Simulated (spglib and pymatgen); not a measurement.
The cell below is in an arbitrary setting: basis, origin, orientation and order of atoms are not standard.

```yaml
crystal:
  lattice:
    - [-4.41386, 7.64503, 5.95515]
    - [4.41386, 7.64503, 5.95515]
    - [4.41386, 7.64503, 0.00000]
  atoms:
    - { symbol: Sn, position: [0.25751, 0.54743, 0.17664] }
    - { symbol: Sn, position: [0.03171, 0.77323, 0.56374] }
    - { symbol: Sn, position: [0.64461, 0.16033, 0.78954] }
    - { symbol: Sn, position: [0.64461, 0.66033, 0.06374] }
    - { symbol: Sn, position: [0.64461, 0.91033, 0.42664] }
    - { symbol: Sn, position: [0.25751, 0.04743, 0.28954] }
    - { symbol: Sn, position: [0.64461, 0.41033, 0.92664] }
    - { symbol: Sn, position: [0.03171, 0.27323, 0.67664] }
    - { symbol: Zr, position: [0.31127, 0.24367, 0.75998] }
    - { symbol: Zr, position: [0.97794, 0.07700, 0.59331] }
    - { symbol: Zr, position: [0.92444, 0.38050, 0.95647] }
    - { symbol: Zr, position: [0.36478, 0.94016, 0.67664] }
    - { symbol: Zr, position: [0.92444, 0.88050, 0.17664] }
    - { symbol: Zr, position: [0.64461, 0.66033, 0.39681] }
    - { symbol: Zr, position: [0.97794, 0.57700, 0.09331] }
    - { symbol: Zr, position: [0.36478, 0.44016, 0.89681] }
    - { symbol: Zr, position: [0.31127, 0.74367, 0.25998] }
    - { symbol: Zr, position: [0.64461, 0.16033, 0.45647] }
```

Question: Find the space group, the conventional cell and the occupied Wyckoff positions.

Answer: Hexagonal, point group 6/mmm, Pearson symbol hP18; the primitive cell holds 18 atoms. Sites, in one of the equivalent choices of origin:

Space group P6₃/mcm (No. 193); a = b = 8.8277 Å, c = 5.9551 Å, α = β = 90.00°, γ = 120.00°

| atom | site | symmetry | x | y | z |
|---|---|---|---|---|---|
| Zr | 4d | 3.2 | 0.3333 | 0.6667 | 0.0000 |
| Zr | 6g | m2m | 0.2798 | 0.2798 | 0.7500 |
| Sn | 2b | -3.m | 0.0000 | 0.0000 | 0.0000 |
| Sn | 6g | m2m | 0.3871 | 0.3871 | 0.2500 |

Coordinates from mp-543001 of the Materials Project (computed, not measured). Analysis: spglib and pymatgen, 0.01 Å.
